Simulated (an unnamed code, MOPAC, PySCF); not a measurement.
Noncovalent pair: FH2Sb (SMILES [F][SbH2]) (first 4 atoms) with FH2Sb (SMILES [F][SbH2]); geometry from B3LYP-D3(BJ)/def2-TZVP, rigid monomers moved along the line of their centres of mass till F1···Sb6 is 5.13 Å.
(charge 0, multiplicity 1):
```xyz
8

F      1.0039    -0.0292     0.9128
Sb    -0.7070    -0.0093    -0.0477
H     -1.1484    -1.5950     0.4409
H      0.0398    -0.6568    -1.4681
F     -0.4265     0.0161     5.0770
Sb     1.2498    -0.3485     6.0293
H      1.3699    -1.9658     5.4653
H      0.3827    -0.9003     7.4214
```

Monomers are frozen at their geometry in the pair; levels with a basis set take the counterpoise correction. Rows marked so take none.

Cores are frozen in the correlated methods. Filled d and f shells under p-block atoms count as core. CBS: X⁻³ extrapolation of the correlation energy, Hartree–Fock from the larger set. Rows in LANL2DZ carry no dispersion term and start afresh at each structure. LANL2DZ brings its own core potentials from Na on. The state reached by PM6 isn't checked.

The values were computed with the unnamed code; MOPAC for PM6 (differences of heats of formation); PySCF for LANL2DZ rows.  In def2 rows elements past Kr take small-core potentials, without spin–orbit coupling.

Problem. Estimate the interaction energy that PM6 returns for this input.

Solution. -29 meV

Problem. Predict the interaction energy from MP2/CBS(def2-SVPD, def2-TZVPPD) + ΔCCSD(T)/def2-SVPD.

Solution. -39 meV

Problem. Give the interaction energy at the level B3LYP/LANL2DZ (no counterpoise).

Solution. -44 meV
